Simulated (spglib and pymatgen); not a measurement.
```cif
data_Al8La8Rh8
_chemical_formula_sum 'La8 Al8 Rh8'
_space_group_name_H-M_alt 'Pnma'
_space_group_IT_number 62
_space_group_name_Hall '-P 2ac 2n'
_cell_length_a 7.28148
_cell_length_b 4.27319
_cell_length_c 16.15869
_cell_angle_alpha 90.000
_cell_angle_beta 90.000
_cell_angle_gamma 90.000
loop_
_atom_site_label
_atom_site_type_symbol
_atom_site_symmetry_multiplicity
_atom_site_Wyckoff_symbol
_atom_site_fract_x
_atom_site_fract_y
_atom_site_fract_z
_atom_site_occupancy
La1 La 4 c 0.01639 0.25000 0.28121 1
La2 La 4 c 0.15549 0.25000 0.06059 1
Al1 Al 4 c 0.15743 0.25000 0.85279 1
Al2 Al 4 c 0.00683 0.25000 0.55866 1
Rh1 Rh 4 c 0.22198 0.75000 0.17837 1
Rh2 Rh 4 c 0.21214 0.25000 0.42576 1
```

**Question.** Decompose the zone-centre vibrations into irreducible representations and say which are IR or Raman active.

**Answer.** Point group mmm, 24 atoms in the primitive cell, 72 modes. Γ = 12Ag + 6B1g + 12B2g + 6B3g + 6Au + 12B1u + 6B2u + 12B3u. Acoustic: B1u + B2u + B3u. IR active: 11B1u + 5B2u + 11B3u. Raman active: 12Ag + 6B1g + 12B2g + 6B3g. Silent: 6Au. (Labels as in phonopy's character tables, standard setting.)

The structure is the DFT-relaxed one (GGA, GGA+U or r2SCAN) of Materials Project entry mp-1211543. By spglib and pymatgen, symprec 0.01 Å.
